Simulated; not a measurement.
## AgS (built on the sites of a database entry of CuO): a soft mode frozen in

Aim: this structure of AgS (built on the sites of a database entry of CuO) is to be tested for unstable modes, and one is followed downhill.

Calculated with an electronic-structure code; DFT PBEsol, scalar-relativistic, plane waves, PAW.

Report form: the programs' logs are mostly left out.

The structure was built from a prototype and need not be the compound's stable phase.

## 1. Starting point

Symmetry: Fm-3m, No. 225, cubic system. Conventional cell: a = 5.180 Å, b = 5.180 Å, c = 5.180 Å, α = 90.00°, β = 90.00°, γ = 90.00°. Ag has 6 S at 2.59 Å nearest. Nearest to S lie 6 Ag at 2.59 Å. Farther neighbours and most contacts between anions are not listed.

## 2. The dispersion

The cell comes from relaxations at this level that are not shown. Stability and thermal properties need the whole zone. Linear response on a 4×4×4 q mesh gives force constants as far as a supercell of that size would.

Input file input.yaml:

```yaml
crystal:
  lattice:
    - [0.0, 2.5901033185, 2.5901033185]
    - [2.5901033185, 0.0, 2.5901033185]
    - [2.5901033185, 2.5901033185, 0.0]
  atoms:
    - { symbol: Ag, position: [0.0, 0.0, 0.0] }
    - { symbol: S, position: [0.5, 0.5, 0.5] }
kpoints:
  mp_grid: { grid: [12, 12, 12] }
hamiltonian:
  xc: pbesol
scf:
  occupations: { method: methfessel_paxton, width: 0.15 }
output:
  eigenvalues: true
phonons:
  method: dfpt
  qmesh: [4, 4, 4]
  temperatures: { t_max: 1000, t_step: 50 }
  qpath:
    path:
      - [[0.0, 0.0, 0.0], [0.5, 0.0, 0.5], [0.625, 0.25, 0.625]]
      - [[0.375, 0.375, 0.75], [0.0, 0.0, 0.0], [0.5, 0.5, 0.5], [0.5, 0.25, 0.75], [0.5, 0.0, 0.5]]
    npoints: 10
```

Launch:

```sh
$ dft run input.yaml --threads 4 --pin off --max-ram 7168MiB --backend cpu --events-out ev --progress --plain --runs-dir out
```

Run time: 3.8 min. Hardware: 4 threads of Arm Neoverse V1, shared host; peak memory 2.3 GiB; 15 min of CPU time.

Numbers from this step:

```
volume per atom                                         : 17.38 Å³
gap on the k-mesh                                       : 0 eV
sum-rule residual before enforcement                    : 4.32e-5 eV/Å²
lowest frequency on the path                            : -122.5 cm⁻¹
point group                                             : m-3m
highest frequency on the path or at a solved wavevector : 269.2 cm⁻¹
highest optical mode at the zone centre (no LO-TO term) : 237.5 cm⁻¹
lowest optical zone-centre mode                         : 237.5 cm⁻¹
lowest mode on the q mesh (acoustic modes at Γ apart)   : -126.0 cm⁻¹
```

Frequencies (cm⁻¹) solved at each irreducible wavevector; negative means imaginary. Frequencies by wavevector, by row:

```
q in reciprocal lattice units  star  mode 1  mode 2  mode 3  mode 4  mode 5  mode 6
                        0 0 0     1       0       0       0   237.5   237.5   237.5
                     0 0 0.25     8    58.8    58.8   106.3   181.7   181.7   217.1
                     0 0 -0.5     4  -103.1  -103.1   114.8   114.8   146.3   228.9
                  0 0.25 0.25     6    40.7    40.7    74.6   129.8   235.6   235.6
                  0 0.25 -0.5    24    76.1   100.6   108.1   198.7   201.5     246
                 0 0.25 -0.25    12    -126    66.2   117.8   135.4   173.4   234.2
                  0 -0.5 -0.5     3    54.6    54.6    91.8     252     252   264.8
              0.25 -0.5 -0.25     6      62    76.5    76.5   122.7     247     247
```

Interpolated from a 4×4×4 q mesh. The phonon branches at the labelled points (cm⁻¹):

```
    point  branch 1  branch 2  branch 3  branch 4  branch 5  branch 6
        Γ         0         0         0       238       238       238
  halfway        41        41        75       130       236       236
        X        55        55        92       252       252       265
  halfway        61        69        94       240       240       268
        U        61        94        98       199       213       267
jump to K        61        94        98       199       213       267
  halfway       -82        48       120       122       179       233
        Γ         0         0         0       238       238       238
  halfway        59        59       106       182       182       217
        L      -103      -103       115       115       146       229
  halfway        48        93       119       131       195       239
        W        62        76        76       123       247       247
  halfway        62        75        93       201       251       265
        X        55        55        92       252       252       265
```

Symmetry leaves 8 wavevectors to solve. The lowest mode among them, the acoustic zeros apart, lies at q = (0, 0.25, -0.25) and is imaginary, 126.0i cm⁻¹, so the energy falls along it.

## 3. The mode frozen in, largest atomic shift 0 Å

The mode followed lies at q = (0, 0, -0.5) with frequency 103.1i cm⁻¹ and is 2-fold degenerate, one of the unstable modes though not the softest. At small amplitude the distorted cell has space group no. 15 by a symmetry search on the positions. The undistorted cell that holds it gives the zero of energy on the same k mesh.

System of this step: AgS (built on the sites of a database entry of CuO). The structure is cubic, space group Fm-3m (No. 225). The conventional cell has a = 5.180 Å, b = 5.180 Å, c = 5.180 Å, α = 90.00°, β = 90.00°, γ = 90.00°. Nearest to Ag lie 6 S at 2.59 Å. Nearest to S lie 6 Ag at 2.59 Å. Farther neighbours and most contacts between anions are not listed.

input.yaml, the sections that differ from step 2:

```yaml
crystal:
  lattice:
    - [0.0, 2.5901033185, 2.5901033185]
    - [-2.5901033185, 2.5901033185, 0.0]
    - [-2.5901033185, -2.5901033185, 5.180206637]
  atoms:
    - { symbol: Ag, position: [0.0, 0.5, 0.5] }
    - { symbol: Ag, position: [0.0, 0.0, 0.0] }
    - { symbol: S, position: [0.5, 0.25, 0.75] }
    - { symbol: S, position: [0.5, 0.75, 0.25] }
output:
  forces: true
  stress: true
  eigenvalues: true
# kpoints, hamiltonian, scf: as in step 2
# phonons: removed
```

The job ended after 4.1 s (4 threads; peak memory 0.55 GiB; 16 s of CPU time).

This step gave:

```
pressure                         : -0.03992 GPa
energy from the undistorted cell : 0 meV/atom
```

The run ends at a pressure of -0.04 GPa.

## 4. The mode frozen in, largest atomic shift 0.14 Å

The atoms are moved along the unstable eigenvector, the largest shift by 0.14 Å, with the cell fixed.

input.yaml, the sections that differ from step 3:

```yaml
crystal:
  lattice:
    - [0.0, 2.5901033185, 2.5901033185]
    - [-2.5901033185, 2.5901033185, 0.0]
    - [-2.5901033185, -2.5901033185, 5.180206637]
  atoms:
    - { symbol: Ag, position: [0.0, 0.5, 0.5] }
    - { symbol: Ag, position: [0.0, 0.0, 0.0] }
    - { symbol: S, position: [0.4617795365, 0.2882204635, 0.75] }
    - { symbol: S, position: [0.5382204635, 0.7117795365, 0.25] }
# kpoints, hamiltonian, scf, output: as in step 3
```

It took 9.8 s on 4 threads; peak memory 0.88 GiB.

Numbers from this step:

* pressure: 0.7105 GPa
* energy from the undistorted cell: -2.482 meV/atom

The energy, extrapolated to zero smearing, is -2.48 meV/atom against the undistorted cell.

The run ends at a pressure of 0.71 GPa, with forces up to 0.012 eV/Å.

## 5. Energy along the mode, all amplitudes (two of the runs are shown above)

An imaginary frequency means negative curvature, so the energy should fall and then rise again as anharmonic terms take over.

This step gave:

```
depth at the lowest point sampled  : 2.482 meV/atom
largest atomic shift at that point : 0.14 Å
```

The energy from the parent by largest atomic shift:

```
largest atomic shift (Å)  energy from the parent (meV/atom)
                   0.000                                  0
                   0.040                             -0.479
                   0.080                              -1.47
                   0.140                              -2.48
                   0.220                             -0.697
                   0.320                               13.7
```

Displacement at unit largest shift by atom:

```
atom   x (Å)  y (Å)   z (Å)   size
 Ag1   0.000  0.000   0.000  0.000
 Ag2   0.000  0.000   0.000  0.000
  S3  -0.707  0.000  -0.707  1.000
  S4   0.707  0.000   0.707  1.000
```

The lowest of the steps tried is at 0.14 Å, 2.48 meV/atom below the parent; the bottom of the well need not coincide with a step.

## 6. Relaxing from the distorted cell

Starting from the lowest point found, all atoms and the cell are let go, so that strain and other modes of the same symmetry can join in.

input.yaml, as its differences from that of step 4:

```diff
@@ -20 +20,6 @@
   eigenvalues: true
+relax:
+  adjacent_minimum: "off"
+  f_tol: 0.002
+  max_steps: 120
+  cell: { stress_tol: 0.03 }
```

It took 2.7 min on 4 threads; peak memory 0.99 GiB.

Relaxation path:

```
step  energy less that of the first step (eV)  largest force component (eV/Å)  pressure (GPa)  volume (Å³)
   1                                   0.0000                          0.0085            0.71        69.50
   2                                  -0.0040                          0.0333           -0.10        70.10
   3                                  -0.0076                          0.0572           -0.33        70.40
   4                                  -0.0162                          0.0892           -0.26        71.03
   5                                  -0.0420                          0.0712            0.01        72.43
   6                                  -0.0488                          0.2378            2.64        74.27
   7                                  -0.0712                          0.0311           -0.37        75.58
   8                                  -0.0733                          0.0002            0.11        75.39
   9                                  -0.0733                          0.0008           -0.04        75.52
  10                                  -0.0733                          0.0001            0.00        75.51
 11*                                  -0.0782                          0.0009            0.14        75.51
  12                                  -0.0796                          0.0029            0.06        75.86
  13                                  -0.0803                          0.0000            0.01        76.32
  14                                  -0.0803                          0.0001            0.00        76.37
 15*                                  -0.0804                          0.0001            0.00        76.37
```

Relaxation steps marked * repeat the geometry before them on a plane-wave basis chosen anew for their cell, so energy and pressure can jump there.

The run keeps the 4 symmetry operations that it works with, so distortions that break them were not tested.

```
     cell as run  before  after   change
           a (Å)   3.663  3.693   +0.8 %
           b (Å)   3.663  3.693   +0.8 %
           c (Å)   6.344  6.441   +1.5 %
           α (°)   90.00  91.71   +1.9 %
           β (°)   73.22  69.54   -5.0 %
           γ (°)   60.00  70.24  +17.1 %
volume (Å³/atom)   17.38  19.09   +9.9 %
```

The atoms that moved most (Å, as changes of fractional coordinates times the final cell):

```
atom      dx     dy      dz  length
  S3  -0.277  0.000  -0.277   0.392
  S4   0.277  0.000   0.277   0.392
```

The relaxed structure:

```xyz
4
Lattice="0.2317 2.4284 2.7731 -2.7731 2.4284 -0.2317 -2.4086 -2.5272 5.4134" Properties=species:S:1:pos:R:3 pbc="T T T"
Ag   -2.5908   -0.0494    2.5908
Ag    0.0000    0.0000    0.0000
S    -2.7758   -0.0741    4.9968
S    -2.1743    2.4037    2.9580
```

Numbers from this step:

```yaml
pressure: -0.001097 GPa
volume_per_atom: 19.09 Å³
```

The distorted start has space group C2/c; the relaxation ends in C2/c.

## 7. The new phase in its own primitive cell

The relaxed structure is symmetrised, reduced to its primitive cell and relaxed tightly, as its phonons need.

input.yaml, the sections that differ from step 6:

```yaml
crystal:
  lattice:
    - [3.0210516949, -2.1247086399, 0.0]
    - [3.0210516949, 2.1247086399, 0.0]
    - [-1.7623498386, 0.0, 5.9492288509]
  atoms:
    - { symbol: Ag, position: [0.0, 0.5, 0.5] }
    - { symbol: Ag, position: [0.5, 0.0, 0.0] }
    - { symbol: S, position: [0.6195795163, 0.3804204837, 0.75] }
    - { symbol: S, position: [0.3804204837, 0.6195795163, 0.25] }
kpoints:
  mp_grid: { grid: [10, 10, 6] }
relax:
  adjacent_minimum: "off"
  f_tol: 0.001
  max_steps: 60
  cell: { stress_tol: 0.01 }
# hamiltonian, scf, output: as in step 6
```

Wall time 29 s (4 threads); peak memory 0.59 GiB.

The steps of the relaxation:

```
step  energy less that of the first step (eV)  largest force component (eV/Å)  pressure (GPa)  volume (Å³)
   1                                   0.0000                          0.0166            0.00        76.37
   2                                  -0.0002                          0.0111            0.03        76.21
   3                                  -0.0005                          0.0052           -0.05        75.93
   4                                  -0.0005                          0.0038            0.07        75.83
   5                                  -0.0005                          0.0010            0.00        75.89
   6                                  -0.0005                          0.0002            0.00        75.89
  7*                                  -0.0005                          0.0002            0.00        75.89
```

Relaxation steps marked * repeat the geometry before them on a plane-wave basis chosen anew for their cell, so energy and pressure can jump there.

Forces are held to the 4 operations that the run works with; a distortion that breaks them can't arise in this run.

```
     cell as run  before   after  change
           a (Å)   3.693   3.692  -0.0 %
           b (Å)   3.693   3.692  -0.0 %
           c (Å)   6.205   6.204  -0.0 %
           α (°)  103.43  103.71  +0.3 %
           β (°)  103.43  103.71  +0.3 %
           γ (°)   70.24   69.63  -0.9 %
volume (Å³/atom)   19.09   18.97  -0.6 %
```

The atoms that moved most (Å, as changes of fractional coordinates times the final cell):

```
atom     dx      dy     dz  length
  S3  0.000  -0.019  0.000   0.019
  S4  0.000   0.019  0.000   0.019
```

The relaxed structure:

```xyz
4
Lattice="3.0307 -2.1076 -0.0057 3.0307 2.1076 -0.0057 -1.7793 0.0000 5.9437" Properties=species:S:1:pos:R:3 pbc="T T T"
Ag    0.6257    1.0538    2.9690
Ag    1.5154   -1.0538   -0.0029
S     1.6963   -0.5227    4.4521
S     2.5859    0.5227    1.4802
```

Numbers from this step:

```yaml
pressure: 7.58e-4 GPa
volume_per_atom: 18.97 Å³
```

The largest force component left is 0.21 meV/Å and the pressure is 0.001 GPa, within the tolerances set. The cell now holds 18.97 Å³/atom.

## 8. Modes of the new phase, k-mesh 10×10×6

A relaxed structure may still be a saddle point, so its zone-centre modes are computed. No field response is asked, since the mesh shows no gap.

input.yaml, the sections that differ from step 7:

```yaml
crystal:
  lattice:
    - [3.0307476072, -2.1076227664, -0.0057152325]
    - [3.0307476072, 2.1076227664, -0.0057152325]
    - [-1.7792607759, 0.0, 5.9437493929]
  atoms:
    - { symbol: Ag, position: [0.0, 0.5, 0.5] }
    - { symbol: Ag, position: [0.5, 0.0, 0.0] }
    - { symbol: S, position: [0.6239986264, 0.3760013736, 0.75] }
    - { symbol: S, position: [0.3760013736, 0.6239986264, 0.25] }
output:
  eigenvalues: true
phonons:
  method: dfpt
# kpoints, hamiltonian, scf: as in step 7
# relax: removed
```

Wall time 2.1 min (4 threads); peak memory 2.1 GiB.

Numbers from this step:

```
sum-rule residual before enforcement                    : 2.78e-5 eV/Å²
point group                                             : 2/m
highest optical mode at the zone centre (no LO-TO term) : 290.2 cm⁻¹
lowest optical zone-centre mode                         : 57.31 cm⁻¹
```

Patterns of degenerate modes are one choice out of their space. Modes at Γ, with each element's share of the kinetic energy:

```
mode  frequency (cm⁻¹)  symmetry  Ag %  S %
   1               0.0  acoustic    77   23
   2               0.0  acoustic    77   23
   3               0.0  acoustic    77   23
   4              57.3        Bu    89   11
   5              78.9        Au    87   13
   6             148.7        Au    99    1
   7             176.7        Bg     0  100
   8             209.9        Ag     0  100
   9             260.5        Bg     0  100
  10             265.1        Bu    24   76
  11             272.4        Au    37   63
  12             290.2        Bu    33   67
```

Displacements in mode 4 (57.3 cm⁻¹), the largest set to 1:
```
Ag1  0.16  1.00  0.12
Ag2  0.16 -1.00  0.12
S3  -0.52  0.00 -0.40
S4  -0.52  0.00 -0.40
```

Displacements in mode 10 (265.1 cm⁻¹), the largest set to 1:
```
Ag1 -0.30  0.10  0.20
Ag2 -0.30 -0.10  0.20
S3   1.00  0.00 -0.68
S4   1.00  0.00 -0.68
```

Before it was imposed, the acoustic sum rule was missed by 2.8e-5 eV/Å². Small misses are needed for a sound result but don't prove that mesh and cutoff are converged. The lowest optical mode is real, 57.3 cm⁻¹.

## 9. Outcome

| Property | Result |
| --- | --- |
| unstable mode of the parent | q = (0, 0, -0.5), 103i cm⁻¹ |
| depth at the lowest point sampled | 2.48 meV/atom |
| largest atomic shift at that point | 0.14 Å |
| space group reached (within 0.01 Å) | C2/c |
| energy gained over the parent (first relaxation, on the mesh of the frozen mode) | 22.7 meV/atom |
| volume per atom, phase reached | 19.0 Å³ |
| lowest optical zone-centre mode, phase reached | 57.3 cm⁻¹ |
| highest optical mode at the zone centre (no LO-TO term), phase reached | 290 cm⁻¹ |

What this shows: Along this mode the structure falls into C2/c, 22.7 meV/atom below the parent. At the parent's cell the well is 2.482 meV/atom deep on the steps tried, with its lowest point at a shift of 0.14 Å. Relaxing atoms and cell changes the gain by +20.21 meV/atom against the lowest step (energies at zero smearing). Most of the total comes from this relaxation. The new phase has no imaginary mode at the zone centre of its cell; other wavevectors were not checked. Of the 4 patterns followed to their end from this parent, this one reaches the lowest energy. Each path keeps the symmetry of its pattern, so a lower phase may lie along a pattern not tried. With no gap, or one that is small against the smearing, the frequencies hang on the k mesh and the smearing, most of all near Kohn anomalies. The phonon runs are without spin polarisation, although the cell has an odd electron count. The starting cell was built on a prototype and not taken from a measurement, so the phase need not exist.

[Logs are printed without paths, hosts, clocks, repeated set-up lines and the standing remarks that a program may print on its own settings, such as how far it seeks lower states.]

[Hosts, paths, dates, database ids (printed as entryN), source tags and the programs' standing remarks are cut or masked in the printed files.]
